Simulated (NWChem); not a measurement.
```json
[
 {"": "A", "SMILES": "ClB(Cl)O", "formula": "BHOCl2", "geometry optimised at": "PBE0/def2-SVP"},
 {"": "B", "SMILES": "[NH2][Nb](=[O])([Cl])[Cl]", "formula": "NbNH2OCl2", "geometry optimised at": "PBE0/def2-SVP"},
 {"": "C", "SMILES": "FB(Br)Br", "formula": "BBr2F", "geometry optimised at": "PBE0/def2-SVP"},
 {"": "D", "SMILES": "B(C)(C)[SiH3]", "formula": "C2H9BSi", "geometry optimised at": "PBE-D3(BJ)/def2-SVP"}
]
```

Question: Rank by dipole moment, lowest first, as NWChem gives it at HCTH/407/def2-SVP; def2 core potentials past Kr. Flexible species stand in one conformer each, which need not be the lowest.

Answer: C (0.29 D), D (1.51 D), A (1.93 D), B (3.65 D)
